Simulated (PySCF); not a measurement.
Gas-phase reaction: Ge3H8 + 2 C2H6 → 3 GeH4 + C4H8 (cyclic)

Computed with PySCF and rigid-rotor harmonic-oscillator thermochemistry at 1 bar. † marks an energy on the PBE0/def2-TZVP geometry and frequencies; other levels use their own. MP2 freezes the core. All species are closed-shell singlets. B3LYP is the form with VWN-RPA correlation. Ge: all electrons, no relativistic terms. MP2 isn't extrapolated to the basis-set limit.

```json
[
 {"level": "B3LYP/def2-TZVP†", "ΔH°(298 K), kJ": "231"},
 {"level": "M06-2X/def2-TZVP†", "ΔH°(298 K), kJ": "…"},
 {"level": "MP2/def2-TZVPP†", "ΔH°(298 K), kJ": "234"},
 {"level": "PBE/def2-TZVP†", "ΔH°(298 K), kJ": "…"},
 {"level": "PBE0/def2-QZVP†", "ΔH°(298 K), kJ": "…"},
 {"level": "PBE0/def2-SVP†", "ΔH°(298 K), kJ": "223"},
 {"level": "PBE0/def2-TZVP", "ΔH°(298 K), kJ": "…"},
 {"level": "r2SCAN/def2-TZVP†", "ΔH°(298 K), kJ": "241"},
 {"level": "LDA/def2-TZVP†", "ΔH°(298 K), kJ": "233"},
 {"level": "ωB97M-V/def2-TZVP†", "ΔH°(298 K), kJ": "224"},
 {"level": "ωB97X-V/def2-TZVP†", "ΔH°(298 K), kJ": "222"}
]
```

Complete the blanks.


- M06-2X/def2-TZVP†, ΔH°(298 K), kJ: 235
- PBE/def2-TZVP†, ΔH°(298 K), kJ: 235
- PBE0/def2-QZVP†, ΔH°(298 K), kJ: 235
- PBE0/def2-TZVP, ΔH°(298 K), kJ: 236
